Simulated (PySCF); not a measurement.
Computed shifts of a molecule C₄H₇BO, PBE/pcSseg-1 (PySCF), GIAO, gas phase, equivalent atoms averaged, in ppm (number of nuclei): ¹³C: 191.5 (1), 138.9 (1), 30.6 (1), 28.9 (1). ¹H: 6.04 (1), 5.24 (1), 2.48 (3), 1.80 (2). References: ¹³C against TMS (σ = 182.0 ppm); ¹¹B against BF3 (σ = 83.9 ppm); ¹⁷O against H2O (σ = 334.3 ppm); ¹H against TMS (σ = 31.49 ppm), references at their B3LYP-D3(BJ)/def2-TZVP geometries, non-relativistic. The structure is a stationary point at PBE0-D3(BJ)/def2-SVP. One conformer was computed; it need not be the lowest.

### Question
Which structure fits?
A. CC1=CB(O)C1
B. OB1C=CCC1
C. C=C=CB(C)O
D. CC1=CCB1O

### Answer
A, CC1=CB(O)C1
